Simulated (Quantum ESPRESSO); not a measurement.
Quantum ESPRESSO run on Te (P3_121, 3 atoms in the cell): self-consistent single point

Level of theory: PBE, SSSP 1.1.2 efficiency (PBE) pseudopotentials (plane waves; Quantum ESPRESSO).

This input was run:

```fortran
&control
 calculation = 'scf'
 prefix = 'scf'
 outdir = './out'
 pseudo_dir = './'
 tprnfor = .true.
 tstress = .true.
/
&system
 ibrav = 0
 nat = 3
 ntyp = 1
 ecutwfc = 40
 ecutrho = 320
 occupations = 'smearing'
 smearing = 'fd'
 degauss = 0.0036749
/
&electrons
 conv_thr = 1.0d-10
/
ATOMIC_SPECIES
Te   127.6000  Te_pbe_v1.uspp.F.UPF
CELL_PARAMETERS bohr
   4.2655008877    -7.3880642572     0.0000000000
   4.2655008877     7.3880642572     0.0000000000
   0.0000000000     0.0000000000    11.3427900452
ATOMIC_POSITIONS crystal
Te    0.0000000000    0.2630000000    0.6666666667
Te    0.7370000000    0.7370000000    0.0000000000
Te    0.2630000000    0.0000000000    0.3333333333
K_POINTS automatic
5 5 3  0 0 0
```

The program printed (abridged):

```
     Message from routine setup:
     using ibrav=0 with symmetry is DISCOURAGED, use correct ibrav instead
     G-vector sticks info
     --------------------
     sticks:   dense  smooth     PW     G-vecs:    dense   smooth      PW
     Sum        1615     805    241                69107    24453    3817

     bravais-lattice index     =            0
     lattice parameter (alat)  =       8.5310  a.u.
     unit-cell volume          =     714.9087 (a.u.)^3
     number of atoms/cell      =            3
     number of atomic types    =            1
     number of electrons       =        18.00
     number of Kohn-Sham states=           13
     kinetic-energy cutoff     =      40.0000  Ry
     charge density cutoff     =     320.0000  Ry
     scf convergence threshold =      1.0E-10
     mixing beta               =       0.7000
     number of iterations used =            8  plain     mixing
     Exchange-correlation= SLA  PW   PBE  PBE
                           (   1   4   3   4   0   0   0)

     crystal axes: (cart. coord. in units of alat)
               a(1) = (   0.500000  -0.866025   0.000000 )
               a(2) = (   0.500000   0.866025   0.000000 )
               a(3) = (   0.000000   0.000000   1.329596 )

     reciprocal axes: (cart. coord. in units 2 pi/alat)
               b(1) = (  1.000000 -0.577350  0.000000 )
               b(2) = (  1.000000  0.577350 -0.000000 )
               b(3) = ( -0.000000  0.000000  0.752108 )

     ./Te_pbe_v1.uspp.F.UPF
     Pseudo is Ultrasoft + core correction, Zval =  6.0
     Using radial grid of  891 points,  5 beta functions with:
     Q(r) pseudized with  6 coefficients,  rinner =    1.800   1.800   1.800
                                                       1.800   1.800

     atomic species   valence    mass     pseudopotential
     Te                6.00   127.60000     Te( 1.00)

      6 Sym. Ops. (no inversion) found ( 4 have fractional translation)

   Cartesian axes

     site n.     atom                  positions (alat units)
         1        Te     tau(   1) = (   0.1315000   0.2277647   0.8863977  )
         2        Te     tau(   2) = (   0.7370000   0.0000000   0.0000000  )
         3        Te     tau(   3) = (   0.1315000  -0.2277647   0.4431988  )

     number of k points=    12  Fermi-Dirac smearing, width (Ry)=  0.0037
                       cart. coord. in units 2pi/alat
        k(    1) = (   0.0000000   0.0000000   0.0000000), wk =   0.0266667
        k(    2) = (   0.0000000   0.0000000   0.2507026), wk =   0.0533333
        k(    3) = (   0.2000000   0.1154701   0.0000000), wk =   0.1600000
   [... 9 lines left out ...]

     Dense  grid:    69107 G-vectors     FFT dimensions: (  50,  50,  72)

     Smooth grid:    24453 G-vectors     FFT dimensions: (  36,  36,  45)

     Initial potential from superposition of free atoms

     starting charge      17.9993, renormalised to      18.0000

     Self-consistent Calculation

     iteration #  1     ecut=    40.00 Ry     beta= 0.70
     Davidson diagonalization with overlap
     ethr =  1.00E-02,  avg # of iterations =  6.4

     Threshold (ethr) on eigenvalues was too large:
     Diagonalizing with lowered threshold

     Davidson diagonalization with overlap
     ethr =  9.05E-05,  avg # of iterations =  4.2

     total energy              =     -79.49527933 Ry
     estimated scf accuracy    <       0.01580032 Ry

     iteration #  2     ecut=    40.00 Ry     beta= 0.70
     Davidson diagonalization with overlap
     ethr =  8.78E-05,  avg # of iterations =  1.1

     total energy              =     -79.49630091 Ry
     estimated scf accuracy    <       0.00111253 Ry

     iteration #  3     ecut=    40.00 Ry     beta= 0.70
     Davidson diagonalization with overlap
     ethr =  6.18E-06,  avg # of iterations =  2.8

     total energy              =     -79.49647373 Ry
     estimated scf accuracy    <       0.00004434 Ry

   [... 3 blocks of this kind left out ...]

     iteration #  7     ecut=    40.00 Ry     beta= 0.70
     Davidson diagonalization with overlap
     ethr =  4.36E-11,  avg # of iterations =  2.0

     total energy              =     -79.49649460 Ry
     estimated scf accuracy    <          1.8E-10 Ry

     iteration #  8     ecut=    40.00 Ry     beta= 0.70
     Davidson diagonalization with overlap
     ethr =  9.74E-13,  avg # of iterations =  3.7

     End of self-consistent calculation

          k = 0.0000 0.0000 0.0000 (  3053 PWs)   bands (ev):

    -7.8525  -4.7005  -4.7005   2.5903   2.7857   2.7857   3.9690   3.9690
     4.8602   6.5591   6.5591   7.1943  10.5549

          k = 0.0000 0.0000 0.2507 (  3065 PWs)   bands (ev):

    -7.4692  -6.3612  -3.0575   1.8598   2.8051   3.1122   4.2219   4.2575
     4.7392   6.1412   6.1750   6.4480   9.8168

   [... 10 blocks of this kind left out ...]

     the Fermi energy is     5.6767 ev

!    total energy              =     -79.49649460 Ry
     estimated scf accuracy    <          1.2E-11 Ry
     smearing contrib. (-TS)   =      -0.00000069 Ry
     internal energy E=F+TS    =     -79.49649391 Ry

     The total energy is F=E-TS. E is the sum of the following terms:
     one-electron contribution =       9.10224333 Ry
     hartree contribution      =       3.42779662 Ry
     xc contribution           =     -43.17640622 Ry
     ewald contribution        =     -48.85012763 Ry

     convergence has been achieved in   8 iterations

     Forces acting on atoms (cartesian axes, Ry/au):

     atom    1 type  1   force =     0.00395155    0.00684428   -0.00000000
     atom    2 type  1   force =    -0.00790310    0.00000000    0.00000000
     atom    3 type  1   force =     0.00395155   -0.00684428    0.00000000

     Total force =     0.013689     Total SCF correction =     0.000004

          total   stress  (Ry/bohr**3)                   (kbar)     P=        2.24
   0.00002220   0.00000000   0.00000000            3.27        0.00        0.00
   0.00000000   0.00002220   0.00000000            0.00        3.27        0.00
   0.00000000   0.00000000   0.00000129            0.00        0.00        0.19

   JOB DONE.
```

The run converged in 8 iterations.

The starting cell has typed, rounded lattice constants, without a prior relaxation at this level. Its lattice was rescaled by a random factor within 2.5 % of one.
